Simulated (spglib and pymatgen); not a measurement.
Simulated powder pattern, Cu Kα, λ = 1.54184 Å (kinematic, ideal powder, no thermal factors, no anomalous dispersion; the 14 strongest lines at most, above 1 %, up to 2θ = 90°):

```
2θ (°)  I/Imax (%)
------  ----------
26.63          8.9
27.19           18
30.51           14
33.84           24
34.29          100
35.76          9.3
41.70           43
50.05           17
54.74           12
56.07          9.9
60.44           14
63.31          6.3
67.12           14
71.36           23
```

### Question
Pick the candidate that matches the pattern.
A) Li3SmSb2, P-3m1 (No. 164), a = b = 4.5714 Å, c = 7.2720 Å, α = β = 90.00°, γ = 120.00°
B) SmSb2Pd, P4/nmm, origin choice 1 (No. 129), a = b = 4.4688 Å, c = 9.7471 Å, α = β = γ = 90.00°
C) SmCuSb2, P4/nmm, origin choice 1 (No. 129), a = b = 4.3323 Å, c = 10.0430 Å, α = β = γ = 90.00°
D) SmNiSb2, P4/nmm, origin choice 1 (No. 129), a = b = 4.3707 Å, c = 9.6271 Å, α = β = γ = 90.00°

### Answer
C, SmCuSb2, P4/nmm, origin choice 1 (No. 129), a = b = 4.3323 Å, c = 10.0430 Å, α = β = γ = 90.00°

Other candidates: Li3SmSb2, DFT-relaxed, Materials Project mp-1018781; SmSb2Pd, DFT-relaxed, Materials Project mp-1078805; SmNiSb2, DFT-relaxed, Materials Project mp-1079250.

Structure: Materials Project mp-1080116, relaxed with DFT. Worked out with spglib and pymatgen to 0.01 Å.
